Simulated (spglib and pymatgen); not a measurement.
Zn$_{2}$As$_{2}$O$_{7}$: one structure

```cif
data_As4O14Zn4
_chemical_formula_sum 'Zn4 As4 O14'
_space_group_name_H-M_alt 'C2/m'
_space_group_IT_number 12
_space_group_name_Hall '-C 2y'
_cell_length_a 6.75945
_cell_length_b 8.62955
_cell_length_c 4.86343
_cell_angle_alpha 90.000
_cell_angle_beta 104.453
_cell_angle_gamma 90.000
loop_
_atom_site_label
_atom_site_type_symbol
_atom_site_symmetry_multiplicity
_atom_site_Wyckoff_symbol
_atom_site_fract_x
_atom_site_fract_y
_atom_site_fract_z
_atom_site_occupancy
Zn1 Zn 4 g 0.00000 0.30733 0.00000 1
As1 As 4 i 0.23147 0.00000 0.40207 1
O1 O 4 i 0.09351 0.50000 0.27341 1
O2 O 8 j 0.23186 0.16592 0.21032 1
O3 O 2 c 0.50000 0.50000 0.50000 1
```

Compute the powder pattern for Cu Kα radiation (λ = 1.54184 Å).

Simulated powder pattern, Cu Kα, λ = 1.54184 Å (kinematic, ideal powder, no thermal factors, no anomalous dispersion; the 30 strongest lines at most, above 1 %, up to 2θ = 90°):

| 2θ (°) | I/Imax (%) | hkl |
|---|---|---|
| 17.00 | 7.8 | (110) |
| 20.58 | 6.9 | (020) |
| 27.94 | 47 | (111) |
| 28.05 | 100 | (021) |
| 29.08 | 57 | (-2 0 1) |
| 34.04 | 13 | (130) |
| 34.39 | 32 | (220) |
| 37.16 | 9.3 | (201) |
| 37.41 | 7.2 | (-1 3 1) |
| 38.70 | 10 | (-1 1 2) |
| 41.87 | 8.4 | (040) |
| 42.40 | 13 | (-3 1 1) |
| 45.30 | 5.2 | (112) |
| 46.29 | 6.5 | (041) |
| 46.54 | 17 | (-2 2 2) |
| 51.79 | 7.6 | (-2 4 1) |
| 54.85 | 25 | (132) |
| 56.21 | 10 | (400) |
| 58.96 | 10 | (-4 2 1) |
| 59.48 | 12 | (-3 3 2) |
| 59.97 | 11 | (151) |
| 60.31 | 7.6 | (331) |
| 64.82 | 6.6 | (060) |
| 65.40 | 5.5 | (113) |
| 66.17 | 11 | (-1 3 3) |
| 66.59 | 6.1 | (-1 5 2) |
| 68.80 | 5.2 | (421) |
| 69.18 | 5.9 | (-3 5 1) |
| 72.58 | 4.7 | (-2 6 1) |
| 88.10 | 4.7 | (153) |

Structure: Materials Project mp-754262, relaxed with DFT. By spglib and pymatgen, symprec 0.01 Å.
